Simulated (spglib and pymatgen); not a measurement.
Given:

```xyz
10
Lattice="3.1406 1.8132 5.1365 -3.1406 1.8132 5.1365 0.0000 -3.6264 5.1365" Properties=species:S:1:pos:R:3 pbc="T T T"
K      0.0000     0.0000    11.6219
K      0.0000     0.0000     3.9172
I      0.0000     0.0000     0.0631
I      0.0000     0.0000     7.7678
O     -0.3560    -2.0654     6.0575
O     -1.6107     1.3411     6.0575
O      1.9668     0.7244     6.0575
O     -1.5299    -0.4721     8.6258
O      1.1738    -1.0888     8.6258
O      0.3560     1.5610     8.6258
```

**Question.** Reduce this cell to its standard setting and name the space group.

**Answer.** Trigonal, point group 3m, Pearson symbol hR10; the primitive cell holds 10 atoms. Sites, in one of the equivalent choices of origin:

Space group R3c, hexagonal axes (No. 161); a = 6.281 Å, b = 6.281 Å, c = 15.409 Å, α = 90.00°, β = 90.00°, γ = 120.00°

| atom | site | symmetry | x | y | z |
|---|---|---|---|---|---|
| K | 6a | 3. | 0.0000 | 0.0000 | 0.2458 |
| I | 6a | 3. | 0.0000 | 0.0000 | 0.4959 |
| O | 18b | 1 | 0.2465 | 0.3797 | 0.1069 |

Structure: Materials Project mp-1080058, relaxed with DFT. Worked out with spglib and pymatgen to 0.01 Å.
